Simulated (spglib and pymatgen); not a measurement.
Data:

```yaml
crystal:
  lattice:
    - [7.13619, 0.00000, 0.00000]
    - [-2.46099, 8.22189, 0.00000]
    - [-3.34863, -2.46615, 7.82238]
  atoms:
    - { symbol: Sm, position: [0.09240, 0.26400, 0.25880] }
    - { symbol: Sm, position: [0.90760, 0.73600, 0.74120] }
    - { symbol: H, position: [0.48780, 0.85790, 0.74640] }
    - { symbol: H, position: [0.51220, 0.14210, 0.25360] }
    - { symbol: P, position: [0.61480, 0.28610, 0.58010] }
    - { symbol: P, position: [0.38520, 0.71390, 0.41990] }
    - { symbol: P, position: [0.07540, 0.38200, 0.65770] }
    - { symbol: P, position: [0.92460, 0.61800, 0.34230] }
    - { symbol: P, position: [0.21090, 0.18920, 0.89400] }
    - { symbol: P, position: [0.78910, 0.81080, 0.10600] }
    - { symbol: P, position: [0.57570, 0.12790, 0.84700] }
    - { symbol: P, position: [0.42430, 0.87210, 0.15300] }
    - { symbol: O, position: [0.67860, 0.45790, 0.69370] }
    - { symbol: O, position: [0.32140, 0.54210, 0.30630] }
    - { symbol: O, position: [0.44150, 0.22930, 0.40030] }
    - { symbol: O, position: [0.55850, 0.77070, 0.59970] }
    - { symbol: O, position: [0.54140, 0.14360, 0.66490] }
    - { symbol: O, position: [0.45860, 0.85640, 0.33510] }
    - { symbol: O, position: [0.82190, 0.25920, 0.57110] }
    - { symbol: O, position: [0.17810, 0.74080, 0.42890] }
    - { symbol: O, position: [0.10090, 0.56370, 0.69730] }
    - { symbol: O, position: [0.89910, 0.43630, 0.30270] }
    - { symbol: O, position: [0.17060, 0.31700, 0.55120] }
    - { symbol: O, position: [0.82940, 0.68300, 0.44880] }
    - { symbol: O, position: [0.16590, 0.34600, 0.83780] }
    - { symbol: O, position: [0.83410, 0.65400, 0.16220] }
    - { symbol: O, position: [0.05440, 0.02410, 0.76200] }
    - { symbol: O, position: [0.94560, 0.97590, 0.23800] }
    - { symbol: O, position: [0.23870, 0.21370, 0.07090] }
    - { symbol: O, position: [0.76130, 0.78630, 0.92910] }
    - { symbol: O, position: [0.44970, 0.22680, 0.90290] }
    - { symbol: O, position: [0.55030, 0.77320, 0.09710] }
    - { symbol: O, position: [0.80720, 0.19630, 0.97310] }
    - { symbol: O, position: [0.19280, 0.80370, 0.02690] }
    - { symbol: O, position: [0.44440, 0.93720, 0.81010] }
    - { symbol: O, position: [0.55560, 0.06280, 0.18990] }
```

Problem. Find the space group, the conventional cell and the occupied Wyckoff positions.

Solution. Triclinic, point group -1, Pearson symbol aP36; the primitive cell holds 36 atoms. Sites, in one of the equivalent choices of origin:

Space group P-1 (No. 2); a = 7.136 Å, b = 8.582 Å, c = 8.859 Å, α = 99.11°, β = 112.21°, γ = 106.66°

```json
[
 {"atom": "Sm", "site": "2i", "symmetry": "1", "x": "0.0924", "y": "0.2640", "z": "0.2588"},
 {"atom": "H", "site": "2i", "symmetry": "1", "x": "0.5122", "y": "0.1421", "z": "0.2536"},
 {"atom": "P", "site": "2i", "symmetry": "1", "x": "0.6148", "y": "0.2861", "z": "0.5801"},
 {"atom": "P", "site": "2i", "symmetry": "1", "x": "0.0754", "y": "0.3820", "z": "0.6577"},
 {"atom": "P", "site": "2i", "symmetry": "1", "x": "0.2109", "y": "0.1892", "z": "0.8940"},
 {"atom": "P", "site": "2i", "symmetry": "1", "x": "0.4243", "y": "0.8721", "z": "0.1530"},
 {"atom": "O", "site": "2i", "symmetry": "1", "x": "0.3214", "y": "0.5421", "z": "0.3063"},
 {"atom": "O", "site": "2i", "symmetry": "1", "x": "0.4415", "y": "0.2293", "z": "0.4003"},
 {"atom": "O", "site": "2i", "symmetry": "1", "x": "0.5414", "y": "0.1436", "z": "0.6649"},
 {"atom": "O", "site": "2i", "symmetry": "1", "x": "0.1781", "y": "0.7408", "z": "0.4289"},
 {"atom": "O", "site": "2i", "symmetry": "1", "x": "0.1009", "y": "0.5637", "z": "0.6973"},
 {"atom": "O", "site": "2i", "symmetry": "1", "x": "0.1706", "y": "0.3170", "z": "0.5512"},
 {"atom": "O", "site": "2i", "symmetry": "1", "x": "0.1659", "y": "0.3460", "z": "0.8378"},
 {"atom": "O", "site": "2i", "symmetry": "1", "x": "0.0544", "y": "0.0241", "z": "0.7620"},
 {"atom": "O", "site": "2i", "symmetry": "1", "x": "0.2387", "y": "0.2137", "z": "0.0709"},
 {"atom": "O", "site": "2i", "symmetry": "1", "x": "0.5503", "y": "0.7732", "z": "0.0971"},
 {"atom": "O", "site": "2i", "symmetry": "1", "x": "0.1928", "y": "0.8037", "z": "0.0269"},
 {"atom": "O", "site": "2i", "symmetry": "1", "x": "0.5556", "y": "0.0628", "z": "0.1899"}
]
```

Structure: Materials Project mp-542237, relaxed with DFT. Worked out with spglib and pymatgen to 0.01 Å.
